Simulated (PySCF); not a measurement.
Gas-phase reaction: 2 B₃N₃Cl₃H₃ + 3 H₂ ⇌ 2 borazine + 6 Cl

Energies from PySCF, thermal terms from the rigid-rotor harmonic-oscillator model, ideal gas at 1 bar. † marks an energy on the PBE0/def2-TZVP geometry and frequencies; other levels use their own. CCSD(T) freezes the core. Open shells (unrestricted): Cl (multiplicity 2); the rest are closed-shell singlets. Spin-orbit splitting is ignored; it lowers the true energy and changes the entropy of Cl. B3LYP is the form with VWN-RPA correlation. CCSD(T) isn't extrapolated to the basis-set limit.

| level | ΔH°(298 K), kJ |
|---|---|
| B3LYP/def2-TZVP† | 1623 |
| CCSD(T)/def2-SVP† | (withheld) |
| PBE0/def2-TZVP | (withheld) |
| r2SCAN/def2-TZVP† | 1771 |
| LDA/def2-TZVP† | 2043 |

Fill in the missing entries.


- CCSD(T)/def2-SVP†, ΔH°(298 K), kJ: 1623
- PBE0/def2-TZVP, ΔH°(298 K), kJ: 1727
